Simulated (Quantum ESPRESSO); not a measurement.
AlTlO2, space group I4₁/amd (No. 141):

```xyz
8
Lattice="0.0000 4.0629 4.0023 4.0629 0.0000 4.0023 4.0629 4.0629 0.0000" Properties=species:S:1:pos:R:3 pbc="T T T"
Al     2.0315     2.0315     2.0011
Al     0.0000     0.0000     0.0000
Tl     6.0944     6.0944     6.0034
Tl     4.0629     4.0629     4.0023
O      1.0157     1.0157     1.0006
O      1.0157     3.0472     3.0017
O      3.0472     3.0472     1.0006
O      3.0472     1.0157     3.0017
```
The cell was made here from a computed Materials Project entry: strained by -1 % along the cube axis and by +0.5 % across it, atoms relaxed (PBE without dispersion, pw.x of a modified build of Quantum ESPRESSO, symmetry kept). The parent is AlTlO2 in Fd-3m; whether this form has been observed was not checked. Stability against distortions was not tested.

| site | Wyckoff letter | site symmetry |
|---|---|---|
| Al | a | -4m2 |
| Tl | b | -4m2 |
| O | c | 2/m |

Cores are frozen. Against all-electron runs on small test molecules, this scheme's |Vzz| missed by −2 to +6 % on O. Tl had no test against all-electron runs. Spin–orbit coupling is left out, a limit on Tl.

Where does symmetry force the field gradient to vanish or to be axial, and what does the PAW reconstruction of the field gradient on a scalar-relativistic PBE ground state (Quantum ESPRESSO, JTH datasets) give?


| site | by symmetry | Vzz (a.u.) | η_Q |
|---|---|---|---|
| Al | axial, η = 0 (an axis of order 3 or more) | under 0.02 | – |
| Tl | axial, η = 0 (an axis of order 3 or more) | -0.067 | 0.00 |
| O | η is free | 0.218 | 0.17 |
